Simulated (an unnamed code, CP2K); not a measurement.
A CP2K input for a self-consistent single point of SrHI (P1, 6 atoms in the cell) (DFT LDA (Pade form), GPW, DZVP-MOLOPT-SR-GTH basis, GTH-PADE potentials (GTH_POTENTIALS)):

```
&GLOBAL
  PROJECT scf
  RUN_TYPE ENERGY_FORCE
  PRINT_LEVEL LOW
&END GLOBAL
&FORCE_EVAL
  METHOD Quickstep
  STRESS_TENSOR ANALYTICAL
  &DFT
    BASIS_SET_FILE_NAME BASIS_MOLOPT
    POTENTIAL_FILE_NAME GTH_POTENTIALS
    &QS
      METHOD GPW
      EPS_DEFAULT 1E-10
    &END QS
    &MGRID
      CUTOFF 500
      REL_CUTOFF 50
      NGRIDS 5
    &END MGRID
    &SCF
      SCF_GUESS ATOMIC
      EPS_SCF 1E-7
      MAX_SCF 100
      ADDED_MOS 7
      &DIAGONALIZATION
        ALGORITHM STANDARD
      &END DIAGONALIZATION
      &MIXING
        METHOD BROYDEN_MIXING
        ALPHA 0.3
        NBUFFER 10
        BETA 1.5
      &END MIXING
    &END SCF
    &KPOINTS
      SCHEME MACDONALD 4 4 2 0.125 0.125 0.25
    &END KPOINTS
    &XC
      &XC_FUNCTIONAL PADE
      &END XC_FUNCTIONAL
    &END XC
    &PRINT
      &MO
        EIGENVALUES T
        OCCUPATION_NUMBERS T
        NDIGITS 8
        FILENAME mo
        &EACH
          QS_SCF 0
        &END EACH
        ADD_LAST NUMERIC
      &END MO
      &MULLIKEN OFF
      &END MULLIKEN
    &END PRINT
  &END DFT
  &SUBSYS
    &CELL
      A 4.20377900 0.00000000 0.00000000
      B 0.00000000 4.20377900 0.00000000
      C 0.00000000 0.00000000 8.91585400
      PERIODIC XYZ
    &END CELL
    &COORD
      SCALED
      Sr      -0.00487400     0.49668400     0.14168600
      Sr       0.49912000    -0.00008900     0.85415800
      H        0.50918100     0.49841600     0.00064100
      H       -0.00416100     0.00235300     0.00108400
      I       -0.00036200     0.50068800     0.68505300
      I        0.50109600     0.00194800     0.31737800
    &END COORD
    &KIND Sr
      BASIS_SET DZVP-MOLOPT-SR-GTH
      POTENTIAL GTH-PADE-q10
    &END KIND
    &KIND H
      BASIS_SET DZVP-MOLOPT-SR-GTH
      POTENTIAL GTH-PADE-q1
    &END KIND
    &KIND I
      BASIS_SET DZVP-MOLOPT-SR-GTH
      POTENTIAL GTH-PADE-q7
    &END KIND
  &END SUBSYS
  &PRINT
    &FORCES ON
    &END FORCES
    &STRESS_TENSOR ON
    &END STRESS_TENSOR
  &END PRINT
&END FORCE_EVAL
```

**Question.** Give the unnamed-code input for the same structure, mesh, smearing and functional.

**Answer.** This is the input that was run; spellings and numerical settings could be chosen otherwise.

Input for the unnamed code:
```yaml
# SrHI
crystal:
  lattice:
    - [4.203779, 0.000000, 0.000000]
    - [0.000000, 4.203779, 0.000000]
    - [0.000000, 0.000000, 8.915854]
  atoms:
    - { symbol: Sr, position: [-0.004874, 0.496684, 0.141686] }
    - { symbol: Sr, position: [0.499120, -0.000089, 0.854158] }
    - { symbol: H, position: [0.509181, 0.498416, 0.000641] }
    - { symbol: H, position: [-0.004161, 0.002353, 0.001084] }
    - { symbol: I, position: [-0.000362, 0.500688, 0.685053] }
    - { symbol: I, position: [0.501096, 0.001948, 0.317378] }
kpoints:
  mp_grid: { grid: [4, 4, 2] }
hamiltonian:
  xc: lda
  pseudopotentials: { kind: paw }
scf:
  occupations: { method: fixed }
output:
  forces: true
  eigenvalues: true
  stress: true
```

Basis settings and potentials, where a program has them, do not carry over. This input uses DFT, LDA (PW92), plane waves, default PAW files made with PBE. LDA parametrisations can differ slightly between programs.

The starting cell comes from a database of computed structures (which also holds hypothetical and non-ambient phases and stackings), without a prior relaxation at this level. Its atoms were displaced at random from the sites of space group no. 129. For this run, on top of that: lattice scaled by 0.98.
